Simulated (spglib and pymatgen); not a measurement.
Space group P-62m (No. 189); a = b = 12.820 Å, c = 3.952 Å, α = β = 90.00°, γ = 120.00°

| atom | site | symmetry | x | y | z |
|---|---|---|---|---|---|
| Tb | 3g | m2m | 0.1833 | 0.1833 | 0.5000 |
| Tb | 2c | -6.. | 0.3333 | 0.6667 | 0.0000 |
| Zr | 3f | m2m | 0.0000 | 0.4378 | 0.0000 |
| Ni | 3g | m2m | 0.7230 | 0.7230 | 0.5000 |
| Ni | 6j | m.. | 0.1827 | 0.3761 | 0.0000 |
| Ni | 6k | m.. | 0.1207 | 0.6391 | 0.5000 |
| Ni | 1a | -62m | 0.0000 | 0.0000 | 0.0000 |
| As | 3f | m2m | 0.0000 | 0.1787 | 0.0000 |
| As | 6k | m.. | 0.1717 | 0.4787 | 0.5000 |
| As | 3f | m2m | 0.0000 | 0.6442 | 0.0000 |

### Question
Expand the sites to the full conventional cell.

### Answer
36 atoms, in fractional coordinates:

```json
[
 {"atom": "Tb", "x": "0.0000", "y": "0.8167", "z": "0.5000"},
 {"atom": "Tb", "x": "0.1833", "y": "0.1833", "z": "0.5000"},
 {"atom": "Tb", "x": "0.8167", "y": "0.0000", "z": "0.5000"},
 {"atom": "Tb", "x": "0.3333", "y": "0.6667", "z": "0.0000"},
 {"atom": "Tb", "x": "0.6667", "y": "0.3333", "z": "0.0000"},
 {"atom": "Zr", "x": "0.0000", "y": "0.4378", "z": "0.0000"},
 {"atom": "Zr", "x": "0.4378", "y": "0.0000", "z": "0.0000"},
 {"atom": "Zr", "x": "0.5622", "y": "0.5622", "z": "0.0000"},
 {"atom": "Ni", "x": "0.0000", "y": "0.2770", "z": "0.5000"},
 {"atom": "Ni", "x": "0.2770", "y": "0.0000", "z": "0.5000"},
 {"atom": "Ni", "x": "0.7230", "y": "0.7230", "z": "0.5000"},
 {"atom": "Ni", "x": "0.1827", "y": "0.3761", "z": "0.0000"},
 {"atom": "Ni", "x": "0.1934", "y": "0.8173", "z": "0.0000"},
 {"atom": "Ni", "x": "0.3761", "y": "0.1827", "z": "0.0000"},
 {"atom": "Ni", "x": "0.6239", "y": "0.8066", "z": "0.0000"},
 {"atom": "Ni", "x": "0.8066", "y": "0.6239", "z": "0.0000"},
 {"atom": "Ni", "x": "0.8173", "y": "0.1934", "z": "0.0000"},
 {"atom": "Ni", "x": "0.1207", "y": "0.6391", "z": "0.5000"},
 {"atom": "Ni", "x": "0.3609", "y": "0.4816", "z": "0.5000"},
 {"atom": "Ni", "x": "0.4816", "y": "0.3609", "z": "0.5000"},
 {"atom": "Ni", "x": "0.5184", "y": "0.8793", "z": "0.5000"},
 {"atom": "Ni", "x": "0.6391", "y": "0.1207", "z": "0.5000"},
 {"atom": "Ni", "x": "0.8793", "y": "0.5184", "z": "0.5000"},
 {"atom": "Ni", "x": "0.0000", "y": "0.0000", "z": "0.0000"},
 {"atom": "As", "x": "0.0000", "y": "0.1787", "z": "0.0000"},
 {"atom": "As", "x": "0.1787", "y": "0.0000", "z": "0.0000"},
 {"atom": "As", "x": "0.8213", "y": "0.8213", "z": "0.0000"},
 {"atom": "As", "x": "0.1717", "y": "0.4787", "z": "0.5000"},
 {"atom": "As", "x": "0.3070", "y": "0.8283", "z": "0.5000"},
 {"atom": "As", "x": "0.4787", "y": "0.1717", "z": "0.5000"},
 {"atom": "As", "x": "0.5213", "y": "0.6930", "z": "0.5000"},
 {"atom": "As", "x": "0.6930", "y": "0.5213", "z": "0.5000"},
 {"atom": "As", "x": "0.8283", "y": "0.3070", "z": "0.5000"},
 {"atom": "As", "x": "0.0000", "y": "0.6442", "z": "0.0000"},
 {"atom": "As", "x": "0.3558", "y": "0.3558", "z": "0.0000"},
 {"atom": "As", "x": "0.6442", "y": "0.0000", "z": "0.0000"}
]
```

Coordinates from mp-1201911 of the Materials Project (computed, not measured). Analysis: spglib and pymatgen, 0.01 Å.
